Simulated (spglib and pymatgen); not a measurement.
**LaNi$_{2}$Rh$_{3}$ in P6/mmm**

Space group P6/mmm (No. 191); a = 5.267 Å, b = 5.267 Å, c = 4.001 Å, α = 90.00°, β = 90.00°, γ = 120.00°

```csv
atom,site,symmetry,x,y,z
La,1a,6/mmm,0.0000,0.0000,0.0000
Ni,2c,-6m2,0.3333,0.6667,0.0000
Rh,3g,mmm,0.5000,0.5000,0.5000
```

Question: List all atoms of the conventional cell.

Answer: 6 atoms, in fractional coordinates:

| atom | x | y | z |
|---|---|---|---|
| La | 0.0000 | 0.0000 | 0.0000 |
| Ni | 0.3333 | 0.6667 | 0.0000 |
| Ni | 0.6667 | 0.3333 | 0.0000 |
| Rh | 0.0000 | 0.5000 | 0.5000 |
| Rh | 0.5000 | 0.0000 | 0.5000 |
| Rh | 0.5000 | 0.5000 | 0.5000 |

Coordinates from mp-1018742 of the Materials Project (computed, not measured). Worked out with spglib and pymatgen to 0.01 Å.
